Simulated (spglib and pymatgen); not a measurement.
**K$_{2}$SnH$_{6}$O$_{6}$ in R-3**

Space group R-3, hexagonal axes (No. 148); a = 6.6802 Å, b = 6.6802 Å, c = 12.6936 Å, α = 90.00°, β = 90.00°, γ = 120.00°

```json
[
 {"atom": "K", "site": "6c", "symmetry": "3.", "x": "0.0000", "y": "0.0000", "z": "0.2908"},
 {"atom": "Sn", "site": "3a", "symmetry": "-3.", "x": "0.0000", "y": "0.0000", "z": "0.0000"},
 {"atom": "H", "site": "18f", "symmetry": "1", "x": "0.4437", "y": "0.0066", "z": "0.1957"},
 {"atom": "O", "site": "18f", "symmetry": "1", "x": "0.0868", "y": "0.2924", "z": "0.0938"}
]
```

Question: Which tensor components does the point group allow?

Answer: 
| Item | Value |
|---|---|
| Point group | -3 |
| Centre of inversion | yes |
| Chiral (Sohncke) group | no |
| Spontaneous polarisation | forbidden |
| Dielectric tensor | 2 independent; non-zero ε11, ε22, ε33 |
| Piezoelectric tensor | all zero |
| Elastic tensor | 7 independent; non-zero C11, C12, C13, C14, C15, C22, C23, C24, C25, C33, C44, C46, C55, C56, C66 |

(Cartesian frame: a along x, b in the xy plane; Voigt indices.)

The structure is the DFT-relaxed one (GGA, GGA+U or r2SCAN) of Materials Project entry mp-510002. Analysis: spglib and pymatgen, 0.01 Å.
